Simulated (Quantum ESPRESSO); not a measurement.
Field gradients of NaGaH8(NF3)2 from PBE PAW (JTH datasets; density from pw.x of a modified build of Quantum ESPRESSO, gradients reconstructed from it by a script). The input of pw.x:

```
&CONTROL
  calculation = 'scf'
  prefix = 'x'
  pseudo_dir = './pseudo'
  outdir = './out'
  tprnfor = .true.
/
&SYSTEM
  ibrav = 0
  nat = 18
  ntyp = 5
  ecutwfc = 60
  ecutrho = 240
  occupations = 'fixed'
  nbnd = 45
/
&ELECTRONS
  conv_thr = 1e-11
/
ATOMIC_SPECIES
Na 22.990 Na.GGA_PBE-JTH.UPF
Ga 69.723 Ga.GGA_PBE-JTH.UPF
H 1.008 H.GGA_PBE-JTH.UPF
N 14.007 N.GGA_PBE-JTH.UPF
F 18.998 F.GGA_PBE-JTH.UPF
CELL_PARAMETERS angstrom
    0.000000000000     4.328501450000     4.199932100000
    4.328501450000     0.000000000000     4.199932100000
    4.328501450000     4.328501450000     0.000000000000
ATOMIC_POSITIONS crystal
Na     0.500000000000     0.500000000000     0.500000000000
Ga     0.000000000000    -0.000000000000     0.000000000000
H      0.179207237700     0.179207237700     0.457843111900
H      0.820792762300     0.820792762300     0.542156888100
H      0.816257587300     0.542156888100     0.820792762300
H      0.183742412700     0.457843111900     0.179207237700
H      0.179207237700     0.179207237700     0.183742412700
H      0.820792762300     0.820792762300     0.816257587300
H      0.542156888100     0.816257587300     0.820792762300
H      0.457843111900     0.183742412700     0.179207237700
N      0.250000000000     0.250000000000     0.250000000000
N      0.750000000000     0.750000000000     0.750000000000
F      0.777403130900     0.222596869100     0.777403130900
F      0.222596869100     0.777403130900     0.222596869100
F      0.777403130900     0.222596869100     0.222596869100
F      0.222596869100     0.777403130900     0.777403130900
F      0.772502251400     0.772502251400     0.227497748600
F      0.227497748600     0.227497748600     0.772502251400
K_POINTS automatic
5 5 5 0 0 0
```
The cell was made here from a computed Materials Project entry: strained by -2 % along the cube axis and by +1 % across it, atoms relaxed (PBE without dispersion, pw.x of Quantum ESPRESSO, symmetry kept). The parent is NaGaH8(NF3)2 in Fm-3m; whether this form has been observed was not checked. Stability against distortions was not tested.

Vzz is the sum of three terms, each taken along its main axis: the smooth valence density, the ions (nucleus and frozen core) with the augmentation charges of all other spheres, and the all-electron minus smooth density in the atom's own sphere. The split hangs on the datasets.  Cores are frozen. Against all-electron runs on small test molecules, this scheme's |Vzz| missed by −8 % on Ga, −3 to +1 % on H, −6 to +4 % (−29 % in KF) on F. Na had no test against all-electron runs.

```tsv
site	smooth valence density	ions and other spheres	own sphere	Vzz (a.u.)
Na (atom 1)	-0.047	0.044	[?]	[?]
Ga (atom 2)	-0.012	0.012	[?]	[?]
H (atoms 3, 4, 5, 6, 7, 8, …)	-1.191	1.511	[?]	[?]
F1 (atoms 13, 14, 15, 16)	-0.093	0.251	[?]	[?]
F2 (atoms 17, 18)	-0.115	0.280	[?]	[?]
```

Question: Fill in the missing entries.

Answer: 
- Na (atom 1), own sphere: -0.054
- Na (atom 1), Vzz (a.u.): -0.058
- Ga (atom 2), own sphere: -0.077
- Ga (atom 2), Vzz (a.u.): -0.078
- H (atoms 3, 4, 5, 6, 7, 8, …), own sphere: -0.004
- H (atoms 3, 4, 5, 6, 7, 8, …), Vzz (a.u.): 0.316
- F1 (atoms 13, 14, 15, 16), own sphere: 0.759
- F1 (atoms 13, 14, 15, 16), Vzz (a.u.): 0.917
- F2 (atoms 17, 18), own sphere: 0.781
- F2 (atoms 17, 18), Vzz (a.u.): 0.946
